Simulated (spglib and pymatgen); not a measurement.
La(TmS2)3 in P2₁/m

```cif
data_La2S12Tm6
_chemical_formula_sum 'La2 Tm6 S12'
_space_group_name_H-M_alt 'P21/m'
_space_group_IT_number 11
_space_group_name_Hall '-P 2yb'
_cell_length_a 10.99522
_cell_length_b 3.96443
_cell_length_c 11.24777
_cell_angle_alpha 90.000
_cell_angle_beta 108.951
_cell_angle_gamma 90.000
loop_
_atom_site_label
_atom_site_type_symbol
_atom_site_symmetry_multiplicity
_atom_site_Wyckoff_symbol
_atom_site_fract_x
_atom_site_fract_y
_atom_site_fract_z
_atom_site_occupancy
La1 La 2 e 0.55170 0.75000 0.19640 1
Tm1 Tm 2 e 0.17810 0.75000 0.00080 1
Tm2 Tm 2 e 0.05410 0.25000 0.66620 1
Tm3 Tm 2 e 0.33850 0.25000 0.41130 1
S1 S 2 e 0.02200 0.25000 0.88870 1
S2 S 2 e 0.30040 0.75000 0.25130 1
S3 S 2 e 0.10770 0.25000 0.44400 1
S4 S 2 e 0.58190 0.25000 0.40960 1
S5 S 2 e 0.77200 0.25000 0.23070 1
S6 S 2 e 0.37740 0.25000 0.03650 1
```

How many optical modes are there at Γ, of which symmetry, and which show in IR and Raman spectra?

Point group 2/m, 20 atoms in the primitive cell, 60 modes. Γ = 20Ag + 10Bg + 10Au + 20Bu. Acoustic: Au + 2Bu. IR active: 9Au + 18Bu. Raman active: 20Ag + 10Bg. Silent: none. (Labels as in phonopy's character tables, standard setting.)

Structure: Materials Project mp-1106294, relaxed with DFT. (spglib and pymatgen; tolerance 0.01 Å.)
